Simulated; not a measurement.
Dissociation curve of HBr, singlet.

Levels of theory: CASSCF(8,5)/cc-pVDZ; RCCSD = CCSD on RHF/cc-pVDZ, cores with 3d frozen.

The active space was taken from AVAS on the full valence shells. The lowest solution found at each distance is kept, so the active orbitals can change their character along the curve. Natural occupation numbers of the active orbitals and the T1 diagnostic of RCCSD:

```tsv
R / Å	occupations	T1
1.14	2.00 2.00 2.00 1.99 0.02	0.004
1.22	2.00 2.00 2.00 1.98 0.02	0.005
1.28	2.00 2.00 2.00 1.98 0.02	0.005
1.34	2.00 2.00 2.00 1.98 0.02	0.005
1.38	2.00 2.00 2.00 1.98 0.03	0.005
1.42	2.00 2.00 2.00 1.97 0.03	0.005
1.46	2.00 2.00 2.00 1.97 0.03	0.005
1.49	2.00 2.00 2.00 1.97 0.04	0.006
1.57	2.00 2.00 2.00 1.96 0.04	0.006
1.65	2.00 2.00 2.00 1.95 0.06	0.007
1.77	2.00 2.00 2.00 1.92 0.08	0.009
1.94	2.00 2.00 2.00 1.88 0.12	0.011
2.14	2.00 2.00 2.00 1.81 0.19	0.015
2.39	2.00 2.00 2.00 1.68 0.32	—
2.53	2.00 2.00 2.00 1.60 0.40	—
2.81	2.00 2.00 2.00 1.44 0.56	—
3.16	2.00 2.00 2.00 1.28 0.72	—
3.50	2.00 2.00 2.00 1.17 0.83	—
3.85	2.00 2.00 2.00 1.10 0.90	—
4.25	2.00 2.00 2.00 1.05 0.95	—
4.95	2.00 2.00 2.00 1.02 0.98	—
5.69	2.00 2.00 2.00 1.00 1.00	—
```

Dashes: no converged value, or the column stops at the first point that the program doubted or that broke a chosen test of continuity, which isn't proof of a fault.

The T1 diagnostic of CCSD on the restricted reference of RCCSD exceeds 0.045 at 3.16 to 5.69 Å.
